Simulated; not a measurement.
This concerns the energy of the reaction as written. Reaction: cell B → cell A. The sign is products less reactants.

Cell A: a slab of composition C4, 4 atoms, hexagonal cell of 2.46 Å (5.2 Å²), symmetry P-3m1, 9.4 Å thick under 16 Å of vacuum, in-plane vectors held at the given values, so it may be strained; planes from bottom to top: C2 × 2; a model cell; spin state with PBE: run without spin, k-point mesh 14×14×1.
```
C
1.0
    2.46000     0.00000     0.00000
   -1.23000     2.13042     0.00000
    0.00000     0.00000    25.35000
C
4
Cartesian
  0.00000   1.42028   8.00000
  1.23000   0.71014   8.00000
  1.23000   0.71014  17.35000
  0.00000   0.00000  17.35000
```

Cell B: a slab of composition C4, 4 atoms, hexagonal cell of 2.47 Å (5.3 Å²), symmetry P-3m1, 3.4 Å thick under 16 Å of vacuum, in-plane vectors relaxed; planes from bottom to top: C2 × 2; a model cell; spin state with PBE: run without spin, k-point mesh 18×18×1.
```yaml
crystal:
  lattice:
    - [2.46533, 0.00000, 0.00000]
    - [-1.23266, 2.13504, 0.00000]
    - [0.00000, 0.00000, 19.35000]
  atoms:
    - { symbol: C, position: [0.33333, 0.66667, 0.41210] }
    - { symbol: C, position: [0.66667, 0.33333, 0.41212] }
    - { symbol: C, position: [0.66667, 0.33333, 0.58788] }
    - { symbol: C, position: [0.00000, 0.00000, 0.58790] }
```

Plane-wave PAW calculations with the program, its PAW set soft_1, cutoff 420 eV, 500 eV for r2SCAN. The structures are at rest with PBE+D3(BJ), within the held lattices; other levels are single points on them. Neutral cells; Fermi-Dirac smearing of at most 0.05 eV in the solids, energies taken to zero width. The lattices are those relaxed with PBE+D3(BJ) or held as stated, so at other levels the solids can be strained, which adds to the spread. A dispersion term (D3(BJ), or D4 for r2SCAN) was computed beside these levels and is taken off wherever the name lacks it. Nuclei at rest; no vibrational terms. Values are for these cell sizes. Cell A has symmetry P-3m1 and got no random move, so less symmetric positions, which may lie lower, weren't tried. Cell B has symmetry P-3m1 and got no random move, so less symmetric positions, which may lie lower, weren't tried.

Problem. What is the computed value (PBE+D3(BJ))?

Solution. 0.09 eV, for cell B → cell A.

Problem. How does the value move with the functional?

Solution. 
| Level | value (eV) | less PBE+D3(BJ) |
|---|---|---|
| PBE | -0.02 | -0.11 |
| r2SCAN | 0.03 | -0.06 |
| r2SCAN+D4 | 0.10 | 0.01 |

The levels span 0.12 eV, from PBE (-0.02) to r2SCAN+D4 (0.10).
